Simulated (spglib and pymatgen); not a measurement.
# Cs3SbSe4 structure problem

Space group Pnma (No. 62); a = 10.3117 Å, b = 12.0994 Å, c = 10.6175 Å, α = β = γ = 90.00°

```csv
atom,site,symmetry,x,y,z
Cs,8d,1,0.0530,0.0418,0.1978
Cs,4c,.m.,0.1473,0.7500,0.4143
Sb,4c,.m.,0.2714,0.2500,0.4771
Se,8d,1,0.1509,0.0793,0.5346
Se,4c,.m.,0.0109,0.7500,0.0813
Se,4c,.m.,0.3050,0.2500,0.2450
```

**Question.** List the spots of the zero-order Laue zone for the beam along [100].

**Answer.** one of each Friedel pair, out to 0.41 1/Å (kinematic intensities, thin crystal, no double diffraction; above 0.5 % of the strongest):

```json
[
 {"hkl": "011", "g (1/Å)": "0.125", "d (Å)": "7.981", "I (%)": "1.3"},
 {"hkl": "0 1 -1", "g (1/Å)": "0.125", "d (Å)": "7.981", "I (%)": "1.3"},
 {"hkl": "020", "g (1/Å)": "0.165", "d (Å)": "6.050", "I (%)": "6.0"},
 {"hkl": "002", "g (1/Å)": "0.188", "d (Å)": "5.309", "I (%)": "3.3"},
 {"hkl": "022", "g (1/Å)": "0.251", "d (Å)": "3.990", "I (%)": "35"},
 {"hkl": "0 2 -2", "g (1/Å)": "0.251", "d (Å)": "3.990", "I (%)": "35"},
 {"hkl": "031", "g (1/Å)": "0.265", "d (Å)": "3.770", "I (%)": "13"},
 {"hkl": "0 3 -1", "g (1/Å)": "0.265", "d (Å)": "3.770", "I (%)": "13"},
 {"hkl": "013", "g (1/Å)": "0.294", "d (Å)": "3.397", "I (%)": "56"},
 {"hkl": "0 1 -3", "g (1/Å)": "0.294", "d (Å)": "3.397", "I (%)": "56"},
 {"hkl": "040", "g (1/Å)": "0.331", "d (Å)": "3.025", "I (%)": "100"},
 {"hkl": "033", "g (1/Å)": "0.376", "d (Å)": "2.660", "I (%)": "0.7"},
 {"hkl": "0 3 -3", "g (1/Å)": "0.376", "d (Å)": "2.660", "I (%)": "0.7"},
 {"hkl": "004", "g (1/Å)": "0.377", "d (Å)": "2.654", "I (%)": "22"},
 {"hkl": "024", "g (1/Å)": "0.411", "d (Å)": "2.431", "I (%)": "0.6"},
 {"hkl": "0 2 -4", "g (1/Å)": "0.411", "d (Å)": "2.431", "I (%)": "0.6"}
]
```

The structure is the DFT-relaxed one (GGA, GGA+U or r2SCAN) of Materials Project entry mp-17811. Worked out with spglib and pymatgen to 0.01 Å.
